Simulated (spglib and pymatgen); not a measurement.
```
CELL_PARAMETERS angstrom
     16.50179     0.00000     0.00000
      0.00000     5.34290     3.08481
      0.00000    -5.34290     3.08481
ATOMIC_POSITIONS crystal
  K  0.50000 0.00020 0.66720
  K  0.50000 0.66720 0.00020
  K  0.00000 0.66690 0.33330
  K  0.00000 0.33330 0.66690
  Nb 0.25000 0.66770 0.33330
  Nb 0.75000 0.33330 0.66770
  Nb 0.75000 0.66770 0.33330
  Nb 0.25000 0.33330 0.66770
  Nb 0.25070 0.99890 0.99890
  Nb 0.74930 0.99890 0.99890
  Se 0.15100 0.00050 0.33090
  Se 0.84900 0.33090 0.00050
  Se 0.84900 0.00050 0.33090
  Se 0.15100 0.33090 0.00050
  Se 0.15090 0.66860 0.66860
  Se 0.84910 0.66860 0.66860
  Se 0.34940 0.00220 0.33380
  Se 0.65060 0.33380 0.00220
  Se 0.65060 0.00220 0.33380
  Se 0.34940 0.33380 0.00220
  Se 0.34940 0.66360 0.66360
  Se 0.65060 0.66360 0.66360
```

**Question.** Compute the reciprocal basis b1, b2, b3 (a_i·b_j = 2π δ_ij).

**Answer.** rows in 1/Å:
```
 0.3808   0.0000   0.0000
 0.0000   0.5880   1.0184
 0.0000  -0.5880   1.0184
```

Zone volume 0.4560 Å⁻³.

**Question.** Reduce the Γ-centred 2×6×6 Monkhorst–Pack mesh by symmetry and time reversal: how many points are left?

**Answer.** 26 of 72.

Coordinates from mp-1224047 of the Materials Project (computed, not measured). Worked out with spglib and pymatgen to 0.01 Å.
